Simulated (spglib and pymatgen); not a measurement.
Space group Cmmm (No. 65); a = 3.8944 Å, b = 27.4733 Å, c = 3.8795 Å, α = β = γ = 90.00°

```csv
atom,site,symmetry,x,y,z
Ba,4j,m2m,0.5000,0.1356,0.5000
Ho,2c,mmm,0.0000,0.5000,0.5000
Cu,4i,m2m,0.0000,0.0609,0.0000
Cu,4i,m2m,0.0000,0.2126,0.0000
O,4i,m2m,0.0000,0.2815,0.0000
O,4i,m2m,0.0000,0.4485,0.0000
O,4j,m2m,0.5000,0.4484,0.5000
O,4i,m2m,0.0000,0.1453,0.0000
```

Expand the sites to the full conventional cell.

30 atoms, in fractional coordinates:

| atom | x | y | z |
|---|---|---|---|
| Ba | 0.0000 | 0.3644 | 0.5000 |
| Ba | 0.0000 | 0.6356 | 0.5000 |
| Ba | 0.5000 | 0.1356 | 0.5000 |
| Ba | 0.5000 | 0.8644 | 0.5000 |
| Ho | 0.0000 | 0.5000 | 0.5000 |
| Ho | 0.5000 | 0.0000 | 0.5000 |
| Cu | 0.0000 | 0.0609 | 0.0000 |
| Cu | 0.0000 | 0.9391 | 0.0000 |
| Cu | 0.5000 | 0.4391 | 0.0000 |
| Cu | 0.5000 | 0.5609 | 0.0000 |
| Cu | 0.0000 | 0.2126 | 0.0000 |
| Cu | 0.0000 | 0.7874 | 0.0000 |
| Cu | 0.5000 | 0.2874 | 0.0000 |
| Cu | 0.5000 | 0.7126 | 0.0000 |
| O | 0.0000 | 0.2815 | 0.0000 |
| O | 0.0000 | 0.7185 | 0.0000 |
| O | 0.5000 | 0.2185 | 0.0000 |
| O | 0.5000 | 0.7815 | 0.0000 |
| O | 0.0000 | 0.4485 | 0.0000 |
| O | 0.0000 | 0.5515 | 0.0000 |
| O | 0.5000 | 0.0515 | 0.0000 |
| O | 0.5000 | 0.9485 | 0.0000 |
| O | 0.0000 | 0.0516 | 0.5000 |
| O | 0.0000 | 0.9484 | 0.5000 |
| O | 0.5000 | 0.4484 | 0.5000 |
| O | 0.5000 | 0.5516 | 0.5000 |
| O | 0.0000 | 0.1453 | 0.0000 |
| O | 0.0000 | 0.8547 | 0.0000 |
| O | 0.5000 | 0.3547 | 0.0000 |
| O | 0.5000 | 0.6453 | 0.0000 |

Structure: Materials Project mp-6205, relaxed with DFT. Worked out with spglib and pymatgen to 0.01 Å.
